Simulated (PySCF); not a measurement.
Gas-phase reaction: 2 TiCl4.NH3 + 3 Cl2 → 2 TiCl4 + 6 HCl + N2

Energies from PySCF, thermal terms from the rigid-rotor harmonic-oscillator model, ideal gas at 1 bar. † marks an energy on the PBE0/def2-TZVP geometry and frequencies; other levels use their own. MP2 and CCSD(T) freeze the core. 6-31G* has spherical d functions here. All species are closed-shell singlets. B3LYP is the form with VWN-RPA correlation. Adducts (TiCl4.NH3) have no counterpoise correction, and HF, PBE, BLYP, B3LYP and PBE0 lack dispersion. TiCl4.NH3: computed as isolated molecules; such fragments, hydroxides, amides, oligomers or adducts are transient or little studied in the gas. MP2 isn't extrapolated to the basis-set limit; its ΔH°(298 K) is -448.9 kJ in def2-SVP and -391.4 kJ in def2-TZVPP. CCSD(T) isn't extrapolated to the basis-set limit. The harmonic model lacks anharmonicity and excited electronic states, which grow with temperature; levels with a mode under 35 cm⁻¹ are left out. Soft modes under 120 cm⁻¹ make the harmonic entropy rough for TiCl4.NH3, TiCl4. Warning, large T1 diagnostic: TiCl4, TiCl4.NH3 (CCSD(T)/def2-SVP†).

ΔH° and ΔS° at 298 K: B3LYP/6-31G* -298 kJ, 528 J/K; CCSD(T)/def2-SVP† -423 kJ, 527 J/K; M06-2X/def2-TZVP† -283 kJ, 527 J/K; MP2/def2-SVP† -449 kJ, 527 J/K; PBE/def2-SVP -290 kJ, 519 J/K.

Q: With the heat capacities included, give log10 K (1 bar) at 800, 1000, 1200, 1800, 2000 K from B3LYP/6-31G*, CCSD(T)/def2-SVP†, M06-2X/def2-TZVP†, MP2/def2-SVP†, PBE/def2-SVP.

A: 
| T (K) | B3LYP/6-31G* | CCSD(T)/def2-SVP† | M06-2X/def2-TZVP† | MP2/def2-SVP† | PBE/def2-SVP |
|---|---|---|---|---|---|
| 800 | 47.1 | 55.2 | 46.0 | 56.9 | 46.0 |
| 1000 | 43.1 | 49.6 | 42.2 | 50.9 | 42.1 |
| 1200 | 40.4 | 45.8 | 39.6 | 46.9 | 39.5 |
| 1800 | 35.7 | 39.2 | 35.2 | 40.0 | 34.8 |
| 2000 | 34.7 | 37.9 | 34.2 | 38.6 | 33.9 |
